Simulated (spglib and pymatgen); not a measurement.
Simulated powder pattern, Cu Kα1, λ = 1.54056 Å (kinematic, ideal powder, no thermal factors, no anomalous dispersion; the 14 strongest lines at most, above 1 %, up to 2θ = 90°):

```tsv
2θ (°)	I/Imax (%)
16.64	59
17.79	12
21.17	100
25.84	43
25.91	89
43.10	30
43.38	12
45.61	37
45.73	18
50.62	23
50.94	12
51.32	14
53.27	12
64.25	11
```

Question: Which structure gives this pattern?
A. K2NaVF6, Fm-3m (No. 225), a = b = c = 8.4760 Å, α = β = γ = 90.00°
B. NaZr2CuF11, P-1 (No. 2), a = 5.5693 Å, b = 5.8899 Å, c = 7.7681 Å, α = 110.49°, β = 96.15°, γ = 105.98°
C. NaZr2TiF11, C2/m (No. 12), a = 9.2846 Å, b = 6.8814 Å, c = 7.9319 Å, α = γ = 90.00°, β = 116.10°
D. NaZr2VF11, C2/m (No. 12), a = 9.3386 Å, b = 6.8892 Å, c = 7.9310 Å, α = γ = 90.00°, β = 116.08°

Answer: D, NaZr2VF11, C2/m (No. 12), a = 9.3386 Å, b = 6.8892 Å, c = 7.9310 Å, α = γ = 90.00°, β = 116.08°

Other candidates: NaZr2CuF11, DFT-relaxed, Materials Project mp-559126; K2NaVF6, DFT-relaxed, Materials Project mp-1080537; NaZr2TiF11, DFT-relaxed, Materials Project mp-15056.

The structure is the DFT-relaxed one (GGA, GGA+U or r2SCAN) of Materials Project entry mp-558441. By spglib and pymatgen, symprec 0.01 Å.
